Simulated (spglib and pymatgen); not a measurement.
**Rb3YBr6: a form to analyse**

Here is the system:

```
Rb3YBr6
1.0
    0.00000     6.05595     6.05595
    6.05595     0.00000     6.05595
    6.05595     6.05595     0.00000
Rb Y Br
3 1 6
Cartesian
  9.08393   9.08393   9.08393
  3.02798   3.02798   3.02798
  6.05595   6.05595   6.05595
  0.00000   0.00000   0.00000
  2.79422   6.05595   6.05595
  9.31769   6.05595   6.05595
  6.05595   2.79422   6.05595
  6.05595   9.31769   6.05595
  6.05595   6.05595   2.79422
  6.05595   6.05595   9.31769
```

Find the space group, the conventional cell and the occupied Wyckoff positions.

Cubic, point group m-3m, Pearson symbol cF40; the primitive cell holds 10 atoms. Sites, in one of the equivalent choices of origin:

Space group Fm-3m (No. 225); a = b = c = 12.1119 Å, α = β = γ = 90.00°

```tsv
atom	site	symmetry	x	y	z
Rb	8c	-43m	0.2500	0.2500	0.2500
Rb	4b	m-3m	0.5000	0.5000	0.5000
Y	4a	m-3m	0.0000	0.0000	0.0000
Br	24e	4m.m	0.0000	0.0000	0.2307
```

Coordinates from mp-1114104 of the Materials Project (computed, not measured). By spglib and pymatgen, symprec 0.01 Å.
